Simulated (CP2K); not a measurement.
## Converging the k-point mesh: SiRu (P4mm, 2 atoms in the cell)

```xyz
2
Lattice="2.9015 0.0000 0.0000 0.0000 2.9015 0.0000 0.0000 0.0000 2.9015" Properties=species:S:1:pos:R:3 pbc="T T T"
Si     1.4508     1.4508     1.5008
Ru     0.0000     0.0000     0.0000
```

Level of theory: LDA (Pade form), GPW, DZVP-MOLOPT-SR-GTH basis, GTH-PADE potentials (GTH_POTENTIALS) in CP2K 2026.2.

Base settings: CUTOFF = 500 Ry; REL_CUTOFF = 50 Ry; SMEAR/METHOD = FERMI_DIRAC; ELECTRONIC_TEMPERATURE = 1160.45 K; KPOINTS/SCHEME = MONKHORST-PACK 5 5 5; XC_FUNCTIONAL = PADE; Si/BASIS_SET = DZVP-MOLOPT-SR-GTH-q4; Si/POTENTIAL = GTH-PADE-q4; Ru/BASIS_SET = DZVP-MOLOPT-SR-GTH-q16; Ru/POTENTIAL = GTH-PADE-q16.

Moved along: GAMMA_CENTERED.

The second cell is the first with its lattice scaled by 0.98.

Only quantities that move along the ladder and can be compared are tabulated.

The starting cell comes from a database of computed structures (which also holds hypothetical and non-ambient phases and stackings), without a prior relaxation at this level. Its lattice was rescaled by up to half a per cent. One atom was moved a little off its site on purpose. Values carry the incompleteness of an atom-centred basis. In the base run, with a pressure of about -10 GPa the cell is away from its equilibrium volume at this level.

| KPOINTS/SCHEME | free energy less the last step's (meV/atom) | energy of the compressed cell less the first (meV/atom) | pressure (GPa) | largest difference of a force vector from the last step's (eV/Å) |
|---|---|---|---|---|
| MONKHORST-PACK 2 2 2 | 310.31 | 99.41 | 11.13 | 0.126 |
| MONKHORST-PACK 3 3 3 | 97.32 | -6.69 | -8.92 | 0.047 |
| MONKHORST-PACK 4 4 4 | 81.13 | 5.58 | -6.96 | 0.006 |
| MONKHORST-PACK 5 5 5 | 10.14 | -8.26 | -9.97 | 0.007 |
| MONKHORST-PACK 6 6 6 | -9.14 | -4.70 | -9.05 | 0.019 |
| MONKHORST-PACK 7 7 7 | 17.94 | -3.80 | -8.78 | 0.008 |
| MONKHORST-PACK 8 8 8 | -2.24 | -10.12 | -10.23 | 0.020 |
| MONKHORST-PACK 9 9 9 | 4.95 | -6.91 | -9.60 | 0.008 |
| MONKHORST-PACK 10 10 10 | -3.25 | -7.90 | -9.74 | 0.004 |
| MONKHORST-PACK 11 11 11 | 3.14 | -7.50 | -9.59 | 0.000 |
| MONKHORST-PACK 12 12 12 | 3.00 | -8.17 | -9.72 | 0.010 |
| MONKHORST-PACK 13 13 13 | 0.00 | -7.80 | -9.73 | 0.000 |

Coarsest KPOINTS/SCHEME that holds the forces within 0.005 eV/Å: not settled: the last two steps still differ by 0.010 eV/Å, over half the tolerance, so the ladder does not show it.

Coarsest KPOINTS/SCHEME that holds the energy of the compressed cell less the first within 2 meV/atom of the last step, with all finer ones: MONKHORST-PACK 9 9 9; the step before is off by 2.3 meV/atom.

Coarsest KPOINTS/SCHEME that holds the pressure within 0.05 GPa of the last step, with all finer ones: MONKHORST-PACK 12 12 12; the step before is off by 0.14 GPa.
